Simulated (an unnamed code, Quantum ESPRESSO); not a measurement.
# Ti2NOF MXene, 1 layer in an electric field, part 4 of 6

Aim: how Ti2NOF MXene, 1 layer screens a field along its normal, and what the field does to its bands.

Quantum ESPRESSO 7.5; plane-wave DFT, PBEsol, GBRV ultrasoft pseudopotentials; geometry and cross-check by the unnamed code with PAW datasets.

So far. Step 6 (Ground state: field 0.1 V/Å): By band count these two levels touch or overlap: there is no gap, and they are no band edges. Step 6 (Ground state: field 0.1 V/Å): The dipole goes from -0.0639 to -0.0411 e Å, 0.2282 e Å per V/Å.

## Step 7: Potential by pp.x

File f1.pot.in:

```
&inputpp
  prefix = 'f1'
  outdir = './out'
  filplot = 'f1.pot.dat'
  plot_num = 11
/
```

Run with:

```
> OMP_NUM_THREADS=1 mpirun -n 4 pp.x -in f1.pot.in > f1.pot.out
```

Numbers from this step:

* slope of the potential above: 0.1000 eV/Å
* upper vacuum line continued to the top atoms, over the Fermi level: 6.029 eV
* slope of the potential below: 0.09999 eV/Å
* lower vacuum line continued to the bottom atoms, over the Fermi level: 4.616 eV

The slope in the vacuum is 0.100 eV/Å for an applied 0.10 V/Å, as it should be.

## Step 8: Self-consistent run: field 0.2 V/Å

File f2.in:

```
&control
  prefix = 'f2'
  outdir = './out'
  pseudo_dir = './pseudo'
  calculation = 'scf'
  tprnfor = .true.
  tefield = .true.
  dipfield = .true.
/
&system
  ibrav = 0
  nat = 5
  ntyp = 4
  ecutwfc = 40
  ecutrho = 200
  occupations = 'smearing'
  smearing = 'fd'
  degauss = 0.004
  edir = 3
  emaxpos = 0.97
  eopreg = 0.04
  eamp = 0.00388938
/
&electrons
  conv_thr = 1e-09
  mixing_beta = 0.4
  electron_maxstep = 120
  mixing_mode = 'plain'
  startingpot = 'file'
/
ATOMIC_SPECIES
  F   18.9984  f_pbesol_v1.4.uspp.F.UPF
  Ti  47.8670  ti_pbesol_v1.4.uspp.F.UPF
  N   14.0070  n_pbesol_v1.2.uspp.F.UPF
  O   15.9990  o_pbesol_v1.2.uspp.F.UPF
CELL_PARAMETERS angstrom
  3.00285957785553 -0.00000000000000 -0.00000000000000
  -1.50142978892776 2.60055267842030 0.00000000000000
  -0.00000000000000 -0.00000000000000 21.54411380250000
ATOMIC_POSITIONS crystal
  F   0.333333333333 0.666666666667 0.386786785172
  Ti  0.666666666667 0.333333333333 0.445737268645
  N   0.000000000000 0.000000000000 0.497940031310
  Ti  0.333333333333 0.666666666667 0.556866886110
  O   0.666666666667 0.333333333333 0.600712570563
K_POINTS automatic
  12 12 1 0 0 0
```

Run with:

```
> cp -r out/f0.save out/f2.save
> OMP_NUM_THREADS=1 mpirun -n 4 pw.x -nk 4 -in f2.in > f2.out
```

What it wrote:

```text
[banner, memory and clock lines left out]
Program PWSCF v.7.5 starts
[...]
number of electrons       =        42.00
     number of Kohn-Sham states=           25
     kinetic-energy cutoff     =      40.0000  Ry
     charge density cutoff     =     200.0000  Ry
[...]
number of k points=    74  Fermi-Dirac smearing, width (Ry)=  0.0040
[...]
Dense  grid:    54177 G-vectors     FFT dimensions: (  25,  25, 192)
[...]
The initial density is read from file :
[...]
negative rho (up, down):  4.240E-03 0.000E+00
[...]
Starting wfcs are   32 randomized atomic wfcs
[...]
negative rho (up, down):  4.415E-03 0.000E+00
[...]
estimated scf accuracy    <       0.12143528 Ry
[...]
negative rho (up, down):  4.190E-03 0.000E+00
[...]
estimated scf accuracy    <       5.60519400 Ry
[...]
negative rho (up, down):  4.205E-03 0.000E+00
[...]
estimated scf accuracy    <       0.01953558 Ry
[...]
negative rho (up, down):  4.221E-03 0.000E+00
[...]
estimated scf accuracy    <       0.00323456 Ry
[...]
negative rho (up, down):  4.228E-03 0.000E+00
[...]
estimated scf accuracy    <       0.00004304 Ry
[...]
negative rho (up, down):  4.231E-03 0.000E+00
[...]
estimated scf accuracy    <       0.00002280 Ry
[...]
negative rho (up, down):  4.238E-03 0.000E+00
[...]
estimated scf accuracy    <       0.00002280 Ry
[...]
negative rho (up, down):  4.242E-03 0.000E+00
[...]
estimated scf accuracy    <       0.00002137 Ry
[...]
negative rho (up, down):  4.244E-03 0.000E+00
[...]
estimated scf accuracy    <       0.00000462 Ry
[...]
negative rho (up, down):  4.245E-03 0.000E+00
[...]
estimated scf accuracy    <       0.00000054 Ry
[...]
negative rho (up, down):  4.246E-03 0.000E+00
[...]
estimated scf accuracy    <       0.00000015 Ry
[...]
negative rho (up, down):  4.246E-03 0.000E+00
[...]
estimated scf accuracy    <       0.00000002 Ry
[...]
negative rho (up, down):  4.247E-03 0.000E+00
[...]
estimated scf accuracy    <          1.2E-09 Ry
[...]
negative rho (up, down):  4.247E-03 0.000E+00
[...]
Computed dipole along edir(3) :
        Dipole               -0.0346 Ry au,         -0.0881 Debye
        Dipole field         -0.0004 Ry au,
        E field amplitude [Ha a.u.]:  3.8894E-03
        Potential amp.        0.3340 Ry
        Total length         39.0840 bohr
[...]
the Fermi energy is     0.3264 ev
!    total energy              =    -339.74798955 Ry
     estimated scf accuracy    <          8.2E-10 Ry
     smearing contrib. (-TS)   =      -0.00169675 Ry
     internal energy E=F+TS    =    -339.74629280 Ry
[...]
one-electron contribution =   -3033.59225523 Ry
     hartree contribution      =    1519.05137558 Ry
     xc contribution           =     -57.63418929 Ry
     ewald contribution        =    1232.42849336 Ry
     electric field correction =       0.00028278 Ry
     convergence has been achieved in  14 iterations
     negative rho (up, down):  4.247E-03 0.000E+00
[...]
Total force =     0.018278     Total SCF correction =     0.000087
[...]
```

Read from the output:

```
free energy                          : -4622.5069 eV
energy at zero smearing              : -4622.4953 eV
Fermi energy                         : 0.3264 eV
dipole along the normal              : -0.01834 e·Å
valence top, on the run's zero       : 0.6992 eV
conduction bottom, on the run's zero : 0.2448 eV
```

By band count these two levels touch or overlap: there is no gap, and they are no band edges.

The dipole goes from -0.0639 to -0.0183 e Å, 0.2279 e Å per V/Å.

## Step 9: Potential by pp.x

File f2.pot.in:

```
&inputpp
  prefix = 'f2'
  outdir = './out'
  filplot = 'f2.pot.dat'
  plot_num = 11
/
```

Run with:

```
> OMP_NUM_THREADS=1 mpirun -n 4 pp.x -in f2.pot.in > f2.pot.out
```

Read from the output:

* slope of the potential above: 0.2000 eV/Å
* upper vacuum line continued to the top atoms, over the Fermi level: 5.978 eV
* slope of the potential below: 0.2000 eV/Å
* lower vacuum line continued to the bottom atoms, over the Fermi level: 4.632 eV

The slope in the vacuum is 0.200 eV/Å for an applied 0.20 V/Å, as it should be.

## Step 10: Band structure: field 0.2 V/Å

File f2.bands.in:

```
&control
  prefix = 'f2.bands'
  outdir = './out'
  pseudo_dir = './pseudo'
  calculation = 'bands'
  tefield = .true.
  dipfield = .true.
/
&system
  ibrav = 0
  nat = 5
  ntyp = 4
  ecutwfc = 40
  ecutrho = 200
  occupations = 'smearing'
  smearing = 'fd'
  degauss = 0.004
  edir = 3
  emaxpos = 0.97
  eopreg = 0.04
  eamp = 0.00388938
  nbnd = 27
/
&electrons
  conv_thr = 1e-07
  mixing_beta = 0.4
  electron_maxstep = 120
  mixing_mode = 'local-TF'
/
ATOMIC_SPECIES
  F   18.9984  f_pbesol_v1.4.uspp.F.UPF
  Ti  47.8670  ti_pbesol_v1.4.uspp.F.UPF
  N   14.0070  n_pbesol_v1.2.uspp.F.UPF
  O   15.9990  o_pbesol_v1.2.uspp.F.UPF
CELL_PARAMETERS angstrom
  3.00285957785553 -0.00000000000000 -0.00000000000000
  -1.50142978892776 2.60055267842030 0.00000000000000
  -0.00000000000000 -0.00000000000000 21.54411380250000
ATOMIC_POSITIONS crystal
  F   0.333333333333 0.666666666667 0.386786785172
  Ti  0.666666666667 0.333333333333 0.445737268645
  N   0.000000000000 0.000000000000 0.497940031310
  Ti  0.333333333333 0.666666666667 0.556866886110
  O   0.666666666667 0.333333333333 0.600712570563
K_POINTS crystal_b
4
  0.0000000000 0.0000000000 0.0000000000 14
  0.5000000000 0.0000000000 0.0000000000 14
  0.3333333333 0.3333333333 0.0000000000 14
  0.0000000000 0.0000000000 0.0000000000 1
```

Run with:

```
> cp -r out/f2.save out/f2.bands.save
> cp out/f2.xml out/f2.bands.xml
> OMP_NUM_THREADS=1 mpirun -n 4 pw.x -nk 4 -in f2.bands.in > f2.bands.out
```

What it wrote:

```text
[banner, memory and clock lines left out]
Program PWSCF v.7.5 starts
[citation notice left out]

[...]
bravais-lattice index     =            0
     lattice parameter (alat)  =       5.6746  a.u.
     unit-cell volume          =    1135.3399 (a.u.)^3
     number of atoms/cell      =            5
     number of atomic types    =            4
     number of electrons       =        42.00
     number of Kohn-Sham states=           27
     kinetic-energy cutoff     =      40.0000  Ry
     charge density cutoff     =     200.0000  Ry
     Exchange-correlation= SLA  PW   PSX  PSC
                           (   1   4  10   8   0   0   0)

[...]
PseudoPot. # 1 for F  read from file:
     ./pseudo/f_pbesol_v1.4.uspp.F.UPF
     Pseudo is Ultrasoft, Zval =  7.0
     Generated by new atomic code, or converted to UPF format
     Using radial grid of  799 points,  4 beta functions with:
                l(1) =   0
                l(2) =   0
                l(3) =   1
                l(4) =   1
     Q(r) pseudized with  8 coefficients,  rinner =    0.950   0.950   0.950

     PseudoPot. # 2 for Ti read from file:
     ./pseudo/ti_pbesol_v1.4.uspp.F.UPF
     Pseudo is Ultrasoft + core correction, Zval = 12.0
     Generated by new atomic code, or converted to UPF format
     Using radial grid of  851 points,  6 beta functions with:
                l(1) =   0
                l(2) =   0
                l(3) =   1
                l(4) =   1
                l(5) =   2
                l(6) =   2
     Q(r) pseudized with  6 coefficients,  rinner =    1.000   1.000   1.000
                                                       1.000   1.000

     PseudoPot. # 3 for N  read from file:
     ./pseudo/n_pbesol_v1.2.uspp.F.UPF
     Pseudo is Ultrasoft + core correction, Zval =  5.0
     Generated by new atomic code, or converted to UPF format
     Using radial grid of  729 points,  4 beta functions with:
                l(1) =   0
                l(2) =   0
                l(3) =   1
                l(4) =   1
     Q(r) pseudized with  8 coefficients,  rinner =    0.900   0.900   0.900

     PseudoPot. # 4 for O  read from file:
     ./pseudo/o_pbesol_v1.2.uspp.F.UPF
     Pseudo is Ultrasoft + core correction, Zval =  6.0
     Generated by new atomic code, or converted to UPF format
     Using radial grid of  737 points,  5 beta functions with:
                l(1) =   0
                l(2) =   0
                l(3) =   1
                l(4) =   1
                l(5) =   2
     Q(r) pseudized with  8 coefficients,  rinner =    0.900   0.900   0.900
                                                       0.900   0.900

     atomic species   valence    mass     pseudopotential
     F                 7.00    18.99840     F ( 1.00)
     Ti               12.00    47.86700     Ti( 1.00)
     N                 5.00    14.00700     N ( 1.00)
     O                 6.00    15.99900     O ( 1.00)

     No symmetry found

[...]
number of k points=    43  Fermi-Dirac smearing, width (Ry)=  0.0040
[...]
Dense  grid:    54177 G-vectors     FFT dimensions: (  25,  25, 192)

     Smooth grid:    38863 G-vectors     FFT dimensions: (  24,  24, 180)

     Check: negative core charge=   -0.000002

     The potential is recalculated from file :
     ./out/f2.bands.save/charge-density

     negative rho (up, down):  4.247E-03 0.000E+00

     Adding external electric field

     Computed dipole along edir(3) :
        Dipole               -0.0346 Ry au,         -0.0881 Debye
        Dipole field         -0.0004 Ry au,

        E field amplitude [Ha a.u.]:  3.8894E-03
        Potential amp.        0.3340 Ry
        Total length         39.0840 bohr

     Starting wfcs are   32 randomized atomic wfcs

     Band Structure Calculation
     Davidson diagonalization with overlap

     ethr =  2.38E-10,  avg # of iterations = 32.7

     End of band structure calculation

          k = 0.0000 0.0000 0.0000 (  4869 PWs)   bands (ev):

   -57.4144 -57.3183 -34.0204 -33.6595 -33.5503 -33.5503 -33.5038 -33.5038
   -25.1696 -18.5066 -15.4758  -7.6156  -6.5392  -6.5392  -5.7149  -4.9800
    -4.9800  -3.2953  -2.9743  -2.9743   0.2744   0.2744   0.7729   1.4966
     1.4966   2.2491   2.5946

          k = 0.0357 0.0206 0.0000 (  4839 PWs)   bands (ev):

   -57.4135 -57.3176 -34.0180 -33.6614 -33.5550 -33.5521 -33.5104 -33.5047
   -25.1666 -18.4967 -15.4723  -7.6047  -6.5640  -6.5385  -5.6976  -5.0031
    -4.9726  -3.3241  -2.9932  -2.9803   0.2546   0.2932   0.7784   1.4923
     1.5110   2.2611   2.5870

[...]
```

Read from the output:

```
valence top, on the run's zero       : 0.6993 eV
conduction bottom, on the run's zero : 0.2436 eV
```

Band numbers count within the set of bands kept for display. The electronic bands at the labelled points (eV, zero at the Fermi level; # counts the bands kept):

```csv
point,#7,#8,#9,#10,#11,#12,#13,#14
Γ,-3.62,-3.30,-3.30,-0.05,-0.05,0.45,1.17,1.17
halfway,-4.70,-3.80,-3.38,-0.68,0.70,0.71,1.31,1.63
M,-4.52,-4.02,-3.81,-1.00,1.14,1.69,1.88,2.07
halfway,-4.99,-4.08,-3.58,-0.53,1.18,1.22,1.67,1.93
K,-5.17,-4.03,-3.61,0.37,0.60,0.94,1.53,1.79
halfway,-4.96,-3.97,-3.36,-0.24,-0.08,1.33,1.52,1.60
Γ,-3.62,-3.30,-3.30,-0.05,-0.05,0.45,1.17,1.17
```

By band count these two levels touch or overlap: there is no gap, and they are no band edges.

Upper empty bands that drop with the field can be states of the vacuum, held by the sawtooth; they depend on the cell's width.

## Step 11: Ground state: field 0.3 V/Å

f3.in is the input of step 8 with these lines changed:

```diff
@@ -1,3 +1,3 @@
 &control
-  prefix = 'f2'
+  prefix = 'f3'
   outdir = './out'
@@ -21,3 +21,3 @@
   eopreg = 0.04
-  eamp = 0.00388938
+  eamp = 0.00583407
 /
```

Run with:

```
> cp -r out/f0.save out/f3.save
> OMP_NUM_THREADS=1 mpirun -n 4 pw.x -nk 4 -in f3.in > f3.out
```

What it wrote:

```text
[banner, memory and clock lines left out]
Program PWSCF v.7.5 starts
[...]
number of electrons       =        42.00
     number of Kohn-Sham states=           25
     kinetic-energy cutoff     =      40.0000  Ry
     charge density cutoff     =     200.0000  Ry
[...]
number of k points=    74  Fermi-Dirac smearing, width (Ry)=  0.0040
[...]
Dense  grid:    54177 G-vectors     FFT dimensions: (  25,  25, 192)
[...]
The initial density is read from file :
[...]
negative rho (up, down):  4.240E-03 0.000E+00
[...]
Starting wfcs are   32 randomized atomic wfcs
[...]
negative rho (up, down):  4.475E-03 0.000E+00
[...]
estimated scf accuracy    <       0.24841744 Ry
[...]
negative rho (up, down):  4.158E-03 0.000E+00
[...]
estimated scf accuracy    <       8.75873280 Ry
[...]
negative rho (up, down):  4.184E-03 0.000E+00
[...]
estimated scf accuracy    <       0.08646235 Ry
[...]
negative rho (up, down):  4.214E-03 0.000E+00
[...]
estimated scf accuracy    <       0.01261003 Ry
[...]
negative rho (up, down):  4.223E-03 0.000E+00
[...]
estimated scf accuracy    <       0.00030211 Ry
[...]
negative rho (up, down):  4.225E-03 0.000E+00
[...]
estimated scf accuracy    <       0.00012183 Ry
[...]
negative rho (up, down):  4.236E-03 0.000E+00
[...]
estimated scf accuracy    <       0.00004173 Ry
[...]
negative rho (up, down):  4.240E-03 0.000E+00
[...]
estimated scf accuracy    <       0.00011615 Ry
[...]
negative rho (up, down):  4.244E-03 0.000E+00
[...]
estimated scf accuracy    <       0.00003404 Ry
[...]
negative rho (up, down):  4.247E-03 0.000E+00
[...]
estimated scf accuracy    <       0.00000115 Ry
[...]
negative rho (up, down):  4.247E-03 0.000E+00
[...]
estimated scf accuracy    <       0.00000113 Ry
[...]
negative rho (up, down):  4.248E-03 0.000E+00
[...]
estimated scf accuracy    <       0.00000008 Ry
[...]
negative rho (up, down):  4.249E-03 0.000E+00
[...]
estimated scf accuracy    <       0.00000003 Ry
[...]
negative rho (up, down):  4.249E-03 0.000E+00
[...]
estimated scf accuracy    <          5.0E-09 Ry
[...]
negative rho (up, down):  4.249E-03 0.000E+00
[...]
Computed dipole along edir(3) :
        Dipole                0.0083 Ry au,          0.0212 Debye
        Dipole field          0.0001 Ry au,
        E field amplitude [Ha a.u.]:  5.8341E-03
        Potential amp.        0.4488 Ry
        Total length         39.0840 bohr
[...]
the Fermi energy is     0.3456 ev
!    total energy              =    -339.74793830 Ry
     estimated scf accuracy    <          2.8E-10 Ry
     smearing contrib. (-TS)   =      -0.00169523 Ry
     internal energy E=F+TS    =    -339.74624307 Ry
[...]
one-electron contribution =   -3033.61207114 Ry
     hartree contribution      =    1519.07208916 Ry
     xc contribution           =     -57.63465788 Ry
     ewald contribution        =    1232.42849336 Ry
     electric field correction =      -0.00009657 Ry
     convergence has been achieved in  15 iterations
     negative rho (up, down):  4.249E-03 0.000E+00
[...]
Total force =     0.018966     Total SCF correction =     0.000055
[...]
```

Numbers from this step:

```
free energy                          : -4622.5062 eV
energy at zero smearing              : -4622.4947 eV
Fermi energy                         : 0.3456 eV
dipole along the normal              : 0.004414 e·Å
valence top, on the run's zero       : 0.7166 eV
conduction bottom, on the run's zero : 0.2640 eV
```

By band count these two levels touch or overlap: there is no gap, and they are no band edges.

The dipole goes from -0.0639 to 0.0044 e Å, 0.2278 e Å per V/Å.

## Step 12: Electrostatic potential

File f3.pot.in:

```
&inputpp
  prefix = 'f3'
  outdir = './out'
  filplot = 'f3.pot.dat'
  plot_num = 11
/
```

Run with:

```
> OMP_NUM_THREADS=1 mpirun -n 4 pp.x -in f3.pot.in > f3.pot.out
```

This step gave:

- slope of the potential above: 0.3000 eV/Å
- upper vacuum line continued to the top atoms, over the Fermi level: 5.929 eV
- slope of the potential below: 0.3000 eV/Å
- lower vacuum line continued to the bottom atoms, over the Fermi level: 4.648 eV

The slope in the vacuum is 0.300 eV/Å for an applied 0.30 V/Å, as it should be.

Each curve counts from the Fermi level of its own run.

The potential energy (potential at 0 V/Å) oscillates, so the rows of the table below give means over windows of 1 Å about each position, cut where the curve ends. Its maxima inside the range that stand out by 2 % of the span (Å: eV): 8.8: -6.58, 10.3: -9.45, 11.2: -6.94, 18.1: 6.08. Its minima: 8.4: -8.23, 9.6: -20.0, 10.7: -12.0, 12.0: -19.7.

The runs together. The potential energy by z; means over each step:

```csv
z (Å),potential at 0 V/Å (eV),potential at 0.1 V/Å (eV),potential at 0.2 V/Å (eV),potential at 0.3 V/Å (eV)
0,4.68,3.98,3.28,2.57
1,4.60,3.88,3.17,2.45
2,4.60,3.98,3.37,2.75
3,4.60,4.08,3.57,3.05
4,4.60,4.18,3.77,3.35
5,4.60,4.28,3.96,3.65
6,4.59,4.38,4.16,3.94
7,4.39,4.27,4.15,4.03
8,-2.35,-2.40,-2.45,-2.49
9,-11.1,-11.1,-11.1,-11.1
10,-14.5,-14.5,-14.5,-14.5
11,-9.67,-9.67,-9.67,-9.67
12,-16.5,-16.5,-16.5,-16.5
13,-7.24,-7.22,-7.21,-7.19
14,5.10,5.16,5.23,5.29
15,6.06,6.21,6.37,6.52
16,6.08,6.33,6.59,6.85
17,6.08,6.43,6.79,7.15
18,6.08,6.53,6.99,7.45
19,6.08,6.63,7.19,7.75
20,6.08,6.73,7.39,8.05
21,5.82,6.27,6.74,7.20
```

(Part 4 of 6 ends here.)

[Logs are printed without paths, hosts, clocks, repeated set-up lines and the standing remarks that a program may print on its own settings, such as how far it seeks lower states.]

[Hosts, paths, dates, database ids (printed as entryN), source tags and the programs' standing remarks are cut or masked in the printed files.]

[Maps of the electrostatic potential energy from the unnamed code leave out the sawtooth potential of an applied field or a dipole correction, so their vacuum need not be flat; planar profiles and work functions include it.]
